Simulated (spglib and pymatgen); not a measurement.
Space group Cmcm (No. 63); a = 3.973 Å, b = 10.302 Å, c = 5.689 Å, α = 90.00°, β = 90.00°, γ = 90.00°

```
atom  site  symmetry       x       y       z
----  ----  --------  ------  ------  ------
Dy      4c       m2m  0.0000  0.6948  0.2500
Al      4a     2/m..  0.0000  0.0000  0.0000
Si      4c       m2m  0.0000  0.4010  0.2500
```

Question: Describe the stacking of atomic layers parallel to (001) and the surface mesh of an ideal cut.

Answer: Surface mesh 3.973 Å × 5.521 Å, angle 111.1°, area 20.46 Å². The stacking repeats (up to a lateral shift) every 5.689 Å. Layers (atoms within 0.1 Å grouped), per mesh:

```json
[
 {"layer": "1", "height (Å)": "0.00", "atoms": "Dy Si", "gap to next (Å)": "1.42"},
 {"layer": "2", "height (Å)": "1.42", "atoms": "Al", "gap to next (Å)": "1.42"},
 {"layer": "3", "height (Å)": "2.84", "atoms": "Dy Si", "gap to next (Å)": "1.42"},
 {"layer": "4", "height (Å)": "4.27", "atoms": "Al", "gap to next (Å)": "1.42"}
]
```

The structure is the DFT-relaxed one (GGA, GGA+U or r2SCAN) of Materials Project entry mp-1206330. By spglib and pymatgen, symprec 0.01 Å.
